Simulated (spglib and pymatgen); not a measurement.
MgCrO$_{4}$ structure problem

Space group Cmcm (No. 63); a = 5.4864 Å, b = 8.3281 Å, c = 6.3368 Å, α = β = γ = 90.00°

```
atom  site  symmetry       x       y       z
----  ----  --------  ------  ------  ------
Mg      4a     2/m..  0.0000  0.0000  0.0000
Cr      4c       m2m  0.0000  0.3586  0.2500
O       8g       ..m  0.2525  0.4733  0.2500
O       8f       m..  0.0000  0.2464  0.0421
```

Problem. Compute the powder pattern for neutron radiation (λ = 1.5401 Å).

Solution. Simulated powder pattern, neutron, λ = 1.5401 Å (kinematic, ideal powder, no thermal factors, coherent scattering alone; the 30 strongest lines at most, above 1 %, up to 2θ = 90°):

| 2θ (°) | d (Å) | I/Imax (%) | hkl |
|---|---|---|---|
| 19.35 | 4.582 | 6.7 | (110) |
| 23.94 | 3.713 | 24 | (111) |
| 25.57 | 3.480 | 17 | (021) |
| 32.61 | 2.743 | 8.1 | (200) |
| 34.37 | 2.606 | 22 | (112) |
| 35.56 | 2.521 | 38 | (022) |
| 36.22 | 2.477 | 11 | (130) |
| 39.29 | 2.291 | 46 | (220) |
| 43.41 | 2.082 | 31 | (040) |
| 43.59 | 2.074 | 65 | (202) |
| 49.01 | 1.856 | 9.7 | (222) |
| 52.54 | 1.740 | 7.9 | (042) |
| 57.26 | 1.607 | 15 | (133) |
| 57.37 | 1.604 | 11 | (241) |
| 58.17 | 1.584 | 25 | (004) |
| 59.33 | 1.556 | 10 | (312) |
| 63.21 | 1.469 | 100 | (242) |
| 68.31 | 1.372 | 30 | (400) |
| 70.48 | 1.335 | 7.8 | (134) |
| 72.36 | 1.304 | 9.5 | (243) |
| 72.46 | 1.303 | 16 | (224) |
| 74.50 | 1.272 | 15 | (153) |
| 74.56 | 1.271 | 8.6 | (062) |
| 75.29 | 1.261 | 15 | (044) |
| 76.96 | 1.238 | 10 | (333) |
| 78.16 | 1.221 | 19 | (115) |
| 78.62 | 1.215 | 17 | (261) |
| 79.45 | 1.205 | 21 | (422) |
| 84.49 | 1.145 | 23 | (440) |
| 86.08 | 1.128 | 8.3 | (135) |

Structure: Materials Project mp-19120, relaxed with DFT. Analysis: spglib and pymatgen, 0.01 Å.
